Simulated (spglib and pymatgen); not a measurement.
Film: Tb(AlGe)2, P-3m1 (No. 164), a = b = 4.2291 Å, c = 6.6725 Å, α = β = 90.00°, γ = 120.00°.

Substrate: ZnO, P6₃mc (No. 186), a = b = 3.2373 Å, c = 5.2221 Å, α = β = 90.00°, γ = 120.00°; face (001).

Question: Find a small coincidence cell for low-index faces of Tb(AlGe)2 on ZnO (001), and its misfit.

Answer: Several could match; the one computed here: lattice matching after Zur and McGill, cells up to 250 Å², about 3 % in length and 1 % in angle, strain as put on the film; geometry alone, chemistry at the interface ignored.

```tsv
film face	film meshes	substrate meshes	area (Å²)	side 1 (Å)	side 2 (Å)	angle (°)	strain 1 (%)	strain 2 (%)
(001)	4	7	63.5	8.57	8.57	60.0	+1.3	+1.3
(100)	4	12	108.9	6.47	16.82	90.0	-3.0	-0.6
(110)	3	16	145.2	6.47	22.43	90.0	-3.0	+2.1
(012)	4	18	163.4	9.71	16.82	90.0	-2.0	-0.6
```

ZnO: The structure is the DFT-relaxed one (GGA, GGA+U or r2SCAN) of Materials Project entry mp-2133.

Coordinates from mp-7157 of the Materials Project (computed, not measured). By spglib and pymatgen, symprec 0.01 Å.
